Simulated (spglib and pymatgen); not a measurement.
Total pair distribution g(r) of the ideal crystal, all pairs weighted alike, broadened by a Gaussian of σ = 0.08 Å:

```
r (Å) | g(r)
      2.2 |  0.00
      2.3 |  0.02
      2.4 | ## 0.37
      2.5 | ######### 1.70
      2.6 | ######### 1.65
      2.7 | ## 0.34
      2.8 |  0.01
      2.9 |  0.00
      3.0 | # 0.13
      3.1 | ####### 1.40
      3.2 | ###################### 4.19
      3.3 | ############################## 5.70
      3.4 | ################ 3.00
      3.5 | ## 0.40
      3.6 |  0.01
      3.7 |  0.00
      3.8 |  0.00
      3.9 |  0.01
      4.0 | # 0.13
      4.1 | ## 0.31
      4.2 | ### 0.63
      4.3 | ############## 2.62
      4.4 | ########################## 4.92
      4.5 | ############ 2.24
      4.6 | ## 0.30
      4.7 | ### 0.65
      4.8 | ###### 1.14
      4.9 | ## 0.45
      5.0 | ## 0.31
      5.1 | ### 0.51
      5.2 | # 0.21
      5.3 | # 0.25
      5.4 | ####### 1.39
      5.5 | ############# 2.39
      5.6 | ###### 1.13
      5.7 | # 0.13
      5.8 |  0.02
      5.9 | # 0.27
      6.0 | ##### 1.04
```

Task: To which candidate does the pair distribution belong?
(A) La2GeI2, P-3m1 (No. 164), a = b = 4.5045 Å, c = 11.8103 Å, α = β = 90.00°, γ = 120.00°
(B) LaGeI, P-3m1 (No. 164), a = b = 4.4055 Å, c = 11.9207 Å, α = β = 90.00°, γ = 120.00°
(C) La2PI2, P-3m1 (No. 164), a = b = 4.3406 Å, c = 11.0718 Å, α = β = 90.00°, γ = 120.00°
(D) La(AlGe)2, P-3m1 (No. 164), a = b = 4.2782 Å, c = 7.0780 Å, α = β = 90.00°, γ = 120.00°

Result: B, LaGeI, P-3m1 (No. 164), a = b = 4.4055 Å, c = 11.9207 Å, α = β = 90.00°, γ = 120.00°

Other candidates: La2PI2, DFT-relaxed, Materials Project mp-571647; La2GeI2, DFT-relaxed, Materials Project mp-570597; La(AlGe)2, DFT-relaxed, Materials Project mp-10580.

Coordinates from mp-568574 of the Materials Project (computed, not measured). Worked out with spglib and pymatgen to 0.01 Å.
